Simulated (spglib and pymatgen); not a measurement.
# Rb$_{3}$TaS$_{4}$ in Pnma

```cif
data_Rb12S16Ta4
_chemical_formula_sum 'Rb12 Ta4 S16'
_space_group_name_H-M_alt 'Pnma'
_space_group_IT_number 62
_space_group_name_Hall '-P 2ac 2n'
_cell_length_a 9.64756
_cell_length_b 11.12782
_cell_length_c 9.74010
_cell_angle_alpha 90.000
_cell_angle_beta 90.000
_cell_angle_gamma 90.000
loop_
_atom_site_label
_atom_site_type_symbol
_atom_site_symmetry_multiplicity
_atom_site_Wyckoff_symbol
_atom_site_fract_x
_atom_site_fract_y
_atom_site_fract_z
_atom_site_occupancy
Rb1 Rb 8 d 0.05346 0.04253 0.28884 1
Rb2 Rb 4 c 0.14109 0.75000 0.07976 1
Ta1 Ta 4 c 0.28248 0.25000 0.01384 1
S1 S 4 c 0.30257 0.25000 0.24660 1
S2 S 4 c 0.00096 0.75000 0.41974 1
S3 S 8 d 0.16734 0.08101 0.94913 1
```

Problem. Decompose the zone-centre vibrations into irreducible representations and say which are IR or Raman active.

Solution. Point group mmm, 32 atoms in the primitive cell, 96 modes. Γ = 14Ag + 10B1g + 14B2g + 10B3g + 10Au + 14B1u + 10B2u + 14B3u. Acoustic: B1u + B2u + B3u. IR active: 13B1u + 9B2u + 13B3u. Raman active: 14Ag + 10B1g + 14B2g + 10B3g. Silent: 10Au. (Labels as in phonopy's character tables, standard setting.)

Coordinates from mp-17220 of the Materials Project (computed, not measured). Worked out with spglib and pymatgen to 0.01 Å.
